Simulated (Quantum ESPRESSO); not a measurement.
BeF₂, space group I-43m (No. 217):

```yaml
crystal:
  lattice:
    - [-4.14311, 4.14311, 4.14311]
    - [4.14311, -4.14311, 4.14311]
    - [4.14311, 4.14311, -4.14311]
  atoms:
    - { symbol: Be, position: [0.25000, 0.50000, 0.75000] }
    - { symbol: Be, position: [0.50000, 0.25000, 0.75000] }
    - { symbol: Be, position: [0.75000, 0.50000, 0.25000] }
    - { symbol: Be, position: [0.50000, 0.75000, 0.25000] }
    - { symbol: Be, position: [0.75000, 0.25000, 0.50000] }
    - { symbol: Be, position: [0.25000, 0.75000, 0.50000] }
    - { symbol: F, position: [0.28570, 0.69770, 0.69770] }
    - { symbol: F, position: [0.30230, 0.00000, 0.58800] }
    - { symbol: F, position: [0.00000, 0.58800, 0.30230] }
    - { symbol: F, position: [0.41200, 0.71430, 0.41200] }
    - { symbol: F, position: [0.71430, 0.41200, 0.41200] }
    - { symbol: F, position: [0.69770, 0.28570, 0.69770] }
    - { symbol: F, position: [0.00000, 0.30230, 0.58800] }
    - { symbol: F, position: [0.58800, 0.00000, 0.30230] }
    - { symbol: F, position: [0.58800, 0.30230, 0.00000] }
    - { symbol: F, position: [0.41200, 0.41200, 0.71430] }
    - { symbol: F, position: [0.69770, 0.69770, 0.28570] }
    - { symbol: F, position: [0.30230, 0.58800, 0.00000] }
```
The geometry is a computed Materials Project entry, not a measured one. It is BeF2 in I-43m; whether this form has been observed was not checked. Stability against distortions was not tested.

| site | Wyckoff letter | site symmetry |
|---|---|---|
| Be | d | -4 |
| F | g | m |

Cores are frozen. Against all-electron runs on small test molecules, this scheme's |Vzz| missed by −6 to +4 % (−29 % in KF) on F.

### Question
Where does symmetry force the field gradient to vanish or to be axial, and what does the PAW reconstruction of the field gradient on a scalar-relativistic PBE ground state (a modified build of Quantum ESPRESSO, JTH datasets) give?

### Answer
| site | by symmetry | Vzz (a.u.) | η_Q |
|---|---|---|---|
| Be | axial, η = 0 (an axis of order 3 or more) | under 0.02 | – |
| F | η is free | 1.074 | 0.20 |
